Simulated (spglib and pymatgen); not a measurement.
```cif
data_Ba4O16Yb8
_chemical_formula_sum 'Ba4 Yb8 O16'
_space_group_name_H-M_alt 'Pnma'
_space_group_IT_number 62
_space_group_name_Hall '-P 2ac 2n'
_cell_length_a 10.37407
_cell_length_b 3.54448
_cell_length_c 12.11522
_cell_angle_alpha 90.000
_cell_angle_beta 90.000
_cell_angle_gamma 90.000
loop_
_atom_site_label
_atom_site_type_symbol
_atom_site_symmetry_multiplicity
_atom_site_Wyckoff_symbol
_atom_site_fract_x
_atom_site_fract_y
_atom_site_fract_z
_atom_site_occupancy
Ba1 Ba 4 c 0.24845 0.25000 0.15410 1
Yb1 Yb 4 c 0.07796 0.25000 0.89120 1
Yb2 Yb 4 c 0.07896 0.25000 0.39237 1
O1 O 4 c 0.48379 0.25000 0.27797 1
O2 O 4 c 0.06992 0.25000 0.58036 1
O3 O 4 c 0.11847 0.75000 0.01756 1
O4 O 4 c 0.21333 0.75000 0.33331 1
```

Question: Which lines does a powder of this crystal give with Cu Kα radiation (λ = 1.54184 Å)?

Answer: Simulated powder pattern, Cu Kα, λ = 1.54184 Å (kinematic, ideal powder, no thermal factors, no anomalous dispersion; the 30 strongest lines at most, above 1 %, up to 2θ = 90°):

| 2θ (°) | d (Å) | I/Imax (%) | hkl |
|---|---|---|---|
| 22.57 | 3.940 | 7.8 | (202) |
| 26.20 | 3.402 | 7.2 | (011) |
| 29.49 | 3.029 | 44 | (004) |
| 29.75 | 3.003 | 100 | (302) |
| 30.46 | 2.934 | 77 | (112) |
| 30.55 | 2.926 | 38 | (210) |
| 30.75 | 2.907 | 8.0 | (104) |
| 31.45 | 2.845 | 6.8 | (211) |
| 34.77 | 2.580 | 17 | (113) |
| 37.07 | 2.425 | 7.1 | (311) |
| 40.11 | 2.248 | 8.4 | (114) |
| 42.85 | 2.110 | 6.3 | (313) |
| 42.98 | 2.105 | 32 | (214) |
| 43.22 | 2.093 | 22 | (410) |
| 48.37 | 1.882 | 9.4 | (206) |
| 51.57 | 1.772 | 17 | (020) |
| 52.48 | 1.744 | 13 | (306) |
| 52.93 | 1.730 | 14 | (116) |
| 52.96 | 1.729 | 12 | (600) |
| 53.19 | 1.722 | 20 | (414) |
| 53.35 | 1.717 | 17 | (512) |
| 55.27 | 1.662 | 7.3 | (216) |
| 60.53 | 1.530 | 12 | (024) |
| 60.68 | 1.526 | 28 | (322) |
| 61.78 | 1.502 | 12 | (604) |
| 70.62 | 1.334 | 8.6 | (712)+(417) |
| 76.67 | 1.243 | 8.7 | (326) |
| 77.06 | 1.238 | 8.3 | (620) |
| 84.58 | 1.146 | 10 | (624) |
| 85.81 | 1.132 | 5.6 | (902) |

The structure is the DFT-relaxed one (GGA, GGA+U or r2SCAN) of Materials Project entry mp-754422. Analysis: spglib and pymatgen, 0.01 Å.
